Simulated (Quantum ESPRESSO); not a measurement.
**Ce2SeN2: parallel and opposed starts**

Wanted: the moments of Ce2SeN2 and the energy of each order that was tried.

Main program and level: Quantum ESPRESSO 7.5; PBE with U = 6 eV on Ce f (atomic projectors); plane waves with SSSP 1.3 efficiency PBE potentials, no spin-orbit coupling.

### Step 1. The structure

It takes space group P-3m1 (No. 164, trigonal). Conventional cell: a = 3.929 Å, b = 3.929 Å, c = 6.982 Å, α = 90.00°, β = 90.00°, γ = 120.00°. Nearest to Ce lie 4 N at 2.29 to 2.33 Å and 3 Se at 3.07 Å. Nearest to Se lie 6 Ce at 3.07 Å. Nearest to N lie 4 Ce at 2.29 to 2.33 Å. Farther neighbours and most contacts between anions are not listed.

As a file:

```cif
data_structure
_symmetry_space_group_name_H-M 'P-3m1'
_symmetry_Int_Tables_number 164
_cell_length_a 3.9286
_cell_length_b 3.9286
_cell_length_c 6.9825
_cell_angle_alpha 90.000
_cell_angle_beta 90.000
_cell_angle_gamma 120.000
_cell_volume 93.33
loop_
_atom_site_label
_atom_site_type_symbol
_atom_site_symmetry_multiplicity
_atom_site_Wyckoff_symbol
_atom_site_fract_x
_atom_site_fract_y
_atom_site_fract_z
_atom_site_occupancy
Ce1 Ce 2 d 0.66667 0.33333 0.70310 1
Se1 Se 1 a 0.00000 0.00000 0.00000 1
N1 N 2 d 0.66667 0.33333 0.37570 1
```

The cell comes from Materials Project 2023-11-01, a database of computed structures, and need not be the stable phase.

### Step 2. Start 1: ferro ++

The signs are those of the starting moments on the seeded atoms, the atoms that are given a moment.

pw.in reads:

```
&CONTROL
  calculation = 'scf'
  prefix = 'pwscf'
  outdir = './tmp'
  pseudo_dir = './pseudo'
  disk_io = 'nowf'
  tprnfor = .true.
  tstress = .true.
/
&SYSTEM
  ibrav = 0
  celldm(1) = 8
  nat = 5
  ntyp = 3
  ecutwfc = 60
  ecutrho = 480
  nbnd = 30
  occupations = 'smearing'
  smearing = 'fd'
  degauss = 0.00999582
  nspin = 2
  starting_magnetization(1) = 0.0833
  starting_magnetization(2) = 0
  starting_magnetization(3) = 0
/
&ELECTRONS
  conv_thr = 1d-08
  electron_maxstep = 150
  mixing_beta = 0.3
/
ATOMIC_SPECIES
Ce    140.1160 Ce.paw.z_12.atompaw.wentzcovitch.v1.2.upf
Se     78.9710 Se_pbe_v1.uspp.F.UPF
N      14.0070 N.pbe-n-radius_5.UPF
CELL_PARAMETERS alat
   0.9280068032399    0.0000000000000    0.0000000000000
  -0.4640034016081    0.8036774664753    0.0000000000000
   0.0000000000000    0.0000000000000    1.6493655778574
ATOMIC_POSITIONS crystal
Ce      0.6666666700    0.3333333300    0.7030982700
Ce      0.3333333300    0.6666666700    0.2969017300
Se      0.0000000000    0.0000000000    0.0000000000
N       0.6666666700    0.3333333300    0.3757005500
N       0.3333333300    0.6666666700    0.6242994500
K_POINTS automatic
6 6 6 0 0 0
HUBBARD {atomic}
U Ce-4f 6.0000
```

Run with:

```sh
$ OMP_NUM_THREADS=1 mpirun -n 4 pw.x -nk 4 -in pw.in > pw.out
```

The log of the run:

```text
Program PWSCF v.7.5 starts

     file Ce.paw.z_12.atompaw.wentzcovitch.v1.2.upf: wavefunction(s)  6S 0P 5D 0D 4F 0F renormalized
     Message from routine setup:
     using ibrav=0 with symmetry is DISCOURAGED, use correct ibrav instead

     K-points division:     npool     =       4
     Subspace diagonalization in iterative solution of the eigenvalue problem:

     G-vector sticks info
     --------------------
     sticks:   dense  smooth     PW     G-vecs:    dense   smooth      PW
     Sum        1813     913    265               111801    39521    6215

     Using Slab Decomposition

     bravais-lattice index     =            0
     lattice parameter (alat)  =       8.0000  a.u.
     unit-cell volume          =     629.8249 (a.u.)^3
     number of atoms/cell      =            5
     number of atomic types    =            3
     number of electrons       =        40.00
     number of Kohn-Sham states=           30
     kinetic-energy cutoff     =      60.0000  Ry
     charge density cutoff     =     480.0000  Ry
     scf convergence threshold =      1.0E-08
     mixing beta               =       0.3000
     number of iterations used =            8  plain     mixing
     Exchange-correlation= PBE
                           (   1   4   3   4   0   0   0)
     Hubbard projectors: atomic
     Hubbard parameters of DFT+U (Dudarev formulation) in eV:
     U(Ce-4f) =  6.0000

     Internal variables: lda_plus_u =T, lda_plus_u_kind = 0

     Internal variables: orbital_resolved =F, hub_pot_fix =F, apply_U = F

     celldm(1)=   8.000000  celldm(2)=   0.000000  celldm(3)=   0.000000
     celldm(4)=   0.000000  celldm(5)=   0.000000  celldm(6)=   0.000000

     crystal axes: (cart. coord. in units of alat)
               a(1) = (   0.928007   0.000000   0.000000 )
               a(2) = (  -0.464003   0.803677   0.000000 )
               a(3) = (   0.000000   0.000000   1.649366 )

     reciprocal axes: (cart. coord. in units 2 pi/alat)
               b(1) = (  1.077578  0.622140 -0.000000 )
               b(2) = (  0.000000  1.244280  0.000000 )
               b(3) = (  0.000000 -0.000000  0.606294 )

     PseudoPot. # 1 for Ce read from file:
     Ce.paw.z_12.atompaw.wentzcovitch.v1.2.upf
     Pseudo is Projector augmented-wave + core cor, Zval = 12.0
     Generated using ATOMPAW code
     Shape of augmentation charge: BESSEL
     Using radial grid of 1102 points,  8 beta functions with:
                l(1) =   0
                l(2) =   0
                l(3) =   1
                l(4) =   1
                l(5) =   2
                l(6) =   2
                l(7) =   3
                l(8) =   3
     Q(r) pseudized with 0 coefficients

     PseudoPot. # 2 for Se read from file:
     Se_pbe_v1.uspp.F.UPF
     Pseudo is Ultrasoft + core correction, Zval =  6.0
     Generated by new atomic code, or converted to UPF format
     Using radial grid of  877 points,  6 beta functions with:
                l(1) =   0
                l(2) =   0
                l(3) =   1
                l(4) =   1
                l(5) =   2
                l(6) =   2
     Q(r) pseudized with  8 coefficients,  rinner =    1.300   1.300   1.300
                                                       1.300   1.300

     PseudoPot. # 3 for N  read from file:
     N.pbe-n-radius_5.UPF
     Pseudo is Ultrasoft + core correction, Zval =  5.0
     Generated using "atomic" code by A. Dal Corso  v.5.1
     Using radial grid of 1085 points,  4 beta functions with:
                l(1) =   0
                l(2) =   0
                l(3) =   1
                l(4) =   1
     Q(r) pseudized with 0 coefficients

     atomic species   valence    mass     pseudopotential
     Ce               12.00   140.11600     Ce( 1.00)
     Se                6.00    78.97100     Se( 1.00)
     N                 5.00    14.00700     N ( 1.00)

     Starting magnetic structure
     atomic species   magnetization
     Ce              0.083
     Se              0.000
     N               0.000

     12 Sym. Ops., with inversion, found

   Cartesian axes

     site n.     atom                  positions (alat units)
         1        Ce     tau(   1) = (   0.4640034   0.2678925   1.1596661  )
         2        Ce     tau(   2) = (  -0.0000000   0.5357850   0.4896995  )
         3        Se     tau(   3) = (   0.0000000   0.0000000   0.0000000  )
         4        N      tau(   4) = (   0.4640034   0.2678925   0.6196676  )
         5        N      tau(   5) = (  -0.0000000   0.5357850   1.0296980  )

     number of k points=    34  Fermi-Dirac smearing, width (Ry)=  0.0100
                       cart. coord. in units 2pi/alat
        k(    1) = (   0.0000000   0.0000000   0.0000000), wk =   0.0046296
        k(    2) = (   0.0000000   0.0000000   0.1010490), wk =   0.0092593
        k(    3) = (   0.0000000   0.0000000   0.2020979), wk =   0.0092593
        k(    4) = (   0.0000000   0.0000000  -0.3031469), wk =   0.0046296
        k(    5) = (   0.0000000   0.2073800   0.0000000), wk =   0.0277778
        [... 29 further k-points ...]

     Dense  grid:   111801 G-vectors     FFT dimensions: (  54,  54,  96)

     Smooth grid:    39521 G-vectors     FFT dimensions: (  40,  40,  72)

     Generating pointlists ...
     new r_m :   0.2227 (alat units)  1.7820 (a.u.) for type    1
     new r_m :   0.2994 (alat units)  2.3953 (a.u.) for type    2
     new r_m :   0.2227 (alat units)  1.7820 (a.u.) for type    3

     Initial potential from superposition of free atoms

     starting charge      39.9859, renormalised to      40.0000

     STARTING HUBBARD OCCUPATIONS:

     =================== HUBBARD OCCUPATIONS ===================
     ------------------------ ATOM    1 ------------------------
     Tr[ns(  1)] (up, down, total) =   1.00000  0.00000  1.00000
     Atomic magnetic moment for atom   1 =   1.00000
     [... lines left out ...]
     ------------------------ ATOM    2 ------------------------
     Tr[ns(  2)] (up, down, total) =   1.00000  0.00000  1.00000
     Atomic magnetic moment for atom   2 =   1.00000
     [... lines left out ...]
     Number of occupied Hubbard levels =    2.0000

     Atomic wfc used for Hubbard projectors are NOT orthogonalized

     Starting wfcs are   76 randomized atomic wfcs
     Checking if some PAW data can be deallocated...

     Self-consistent Calculation

     iteration #  1     ecut=    60.00 Ry     beta= 0.30
     Davidson diagonalization with overlap
     ethr =  1.00E-02,  avg # of iterations =  2.1

     =================== HUBBARD OCCUPATIONS ===================
     ------------------------ ATOM    1 ------------------------
     Tr[ns(  1)] (up, down, total) =   0.15039  0.12690  0.27729
     Atomic magnetic moment for atom   1 =   0.02349
     [... lines left out ...]
     ------------------------ ATOM    2 ------------------------
     Tr[ns(  2)] (up, down, total) =   0.15039  0.12690  0.27729
     Atomic magnetic moment for atom   2 =   0.02349
     [... lines left out ...]
     Number of occupied Hubbard levels =    0.5546

     total energy              =   -1047.94332189 Ry
     estimated scf accuracy    <       3.61735862 Ry

     total magnetization       =     0.00 Bohr mag/cell
     absolute magnetization    =     0.36 Bohr mag/cell

     iteration #  2     ecut=    60.00 Ry     beta= 0.30
     Davidson diagonalization with overlap
     ethr =  9.04E-03,  avg # of iterations =  2.0

     total energy              =   -1048.34753662 Ry
     estimated scf accuracy    <       0.20108890 Ry

     total magnetization       =     0.79 Bohr mag/cell
     absolute magnetization    =     1.08 Bohr mag/cell

     iteration #  3     ecut=    60.00 Ry     beta= 0.30
     Davidson diagonalization with overlap
     ethr =  5.03E-04,  avg # of iterations =  7.5

     total energy              =   -1048.36166415 Ry
     estimated scf accuracy    <       0.06917588 Ry

     total magnetization       =     0.34 Bohr mag/cell
     absolute magnetization    =     0.92 Bohr mag/cell

     [... further iterations left out ...]

     iteration # 35     ecut=    60.00 Ry     beta= 0.30
     Davidson diagonalization with overlap
     ethr =  1.36E-10,  avg # of iterations =  8.0

     total energy              =   -1048.22981492 Ry
     estimated scf accuracy    <       0.00000005 Ry

     total magnetization       =     0.06 Bohr mag/cell
     absolute magnetization    =     0.28 Bohr mag/cell

     iteration # 36     ecut=    60.00 Ry     beta= 0.30
     Davidson diagonalization with overlap
     ethr =  1.33E-10,  avg # of iterations =  6.3

     total energy              =   -1048.22981438 Ry
     estimated scf accuracy    <       0.00000003 Ry

     total magnetization       =     0.06 Bohr mag/cell
     absolute magnetization    =     0.28 Bohr mag/cell

     iteration # 37     ecut=    60.00 Ry     beta= 0.30
     Davidson diagonalization with overlap
     ethr =  6.74E-11,  avg # of iterations = 10.9

     total energy              =   -1048.22981487 Ry
     estimated scf accuracy    <       0.00000004 Ry

     total magnetization       =     0.06 Bohr mag/cell
     absolute magnetization    =     0.28 Bohr mag/cell

     iteration # 38     ecut=    60.00 Ry     beta= 0.30
     Davidson diagonalization with overlap
     ethr =  6.74E-11,  avg # of iterations =  7.2

     Magnetic moment per site  (integrated on atomic sphere of radius R)
     atom   1 (R=0.223)  charge=  6.7922  magn=  0.0772
     atom   2 (R=0.223)  charge=  6.7922  magn=  0.0772
     atom   3 (R=0.299)  charge=  5.2389  magn= -0.0193
     atom   4 (R=0.223)  charge=  4.9805  magn= -0.0363
     atom   5 (R=0.223)  charge=  4.9805  magn= -0.0363

     End of self-consistent calculation

     =================== HUBBARD OCCUPATIONS ===================
     ------------------------ ATOM    1 ------------------------
     Tr[ns(  1)] (up, down, total) =   0.48106  0.38868  0.86973
     Atomic magnetic moment for atom   1 =   0.09238
     [... lines left out ...]
     ------------------------ ATOM    2 ------------------------
     Tr[ns(  2)] (up, down, total) =   0.48106  0.38868  0.86973
     Atomic magnetic moment for atom   2 =   0.09238
     [... lines left out ...]
     Number of occupied Hubbard levels =    1.7395

     [... lines left out ...]
     the Fermi energy is    11.2750 ev

!    total energy              =   -1048.22981493 Ry
     estimated scf accuracy    <          7.9E-09 Ry
     smearing contrib. (-TS)   =      -0.00558776 Ry
     internal energy E=F+TS    =   -1048.22422717 Ry

     The total energy is F=E-TS. E is the sum of the following terms:
     one-electron contribution =     -22.16531621 Ry
     hartree contribution      =      37.54843287 Ry
     xc contribution           =     -68.04013848 Ry
     ewald contribution        =    -186.66799044 Ry
     Hubbard energy            =       0.35131666 Ry
     one-center paw contrib.   =    -809.25053158 Ry

     total magnetization       =     0.06 Bohr mag/cell
     absolute magnetization    =     0.28 Bohr mag/cell

     convergence has been achieved in  38 iterations

     Forces acting on atoms (cartesian axes, Ry/au):

     atom    1 type  1   force =     0.00000000    0.00000000   -0.00051030
     atom    2 type  1   force =     0.00000000    0.00000000    0.00051030
     atom    3 type  2   force =     0.00000000    0.00000000    0.00000000
     atom    4 type  3   force =    -0.00000000    0.00000000   -0.00857864
     atom    5 type  3   force =     0.00000000    0.00000000    0.00857864

     Total force =     0.012153     Total SCF correction =     0.000072

     Computing stress (Cartesian axis) and pressure

          total   stress  (Ry/bohr**3)                   (kbar)     P=       41.43
   0.00028332  -0.00000000   0.00000000           41.68       -0.00        0.00
  -0.00000000   0.00028332   0.00000000           -0.00       41.68        0.00
   0.00000000   0.00000000   0.00027834            0.00        0.00       40.95

=------------------------------------------------------------------------------=
   JOB DONE.
=------------------------------------------------------------------------------=
```

Run time: 5.1 min. Hardware: 4 MPI ranks of Intel Xeon Platinum 8559C (Emerald Rapids), shared host; peak memory 1.8 GiB; 20 min of CPU time.

Spin moment in the atom's sphere by atom:

```csv
atom,spin moment in the atom's sphere (μB)
Ce1,0.0772
Ce2,0.0772
Se3,-0.0193
N4,-0.0363
N5,-0.0363
```

Read from the output:

```
smearing term TS       : 0.07603 eV
pressure               : 4.143 GPa
magnetization          : 0.058 μB
absolute magnetization : 0.278 μB
final state            : weakly magnetic
```

(Part 1 of 2 ends here.)

[Logs and program files are shortened in this print: banners, set-up blocks, solver, clock and traceback lines can be left out without a mark of their own.]

[Logs are printed without paths, hosts, clocks, repeated set-up lines and the standing remarks that a program may print on its own settings, such as how far it seeks lower states.]

[Hosts, paths, dates, database ids (printed as entryN), source tags and the programs' standing remarks are cut or masked in the printed files.]

[Where a cell is said to come from a database of computed structures, the database is the Materials Project.]
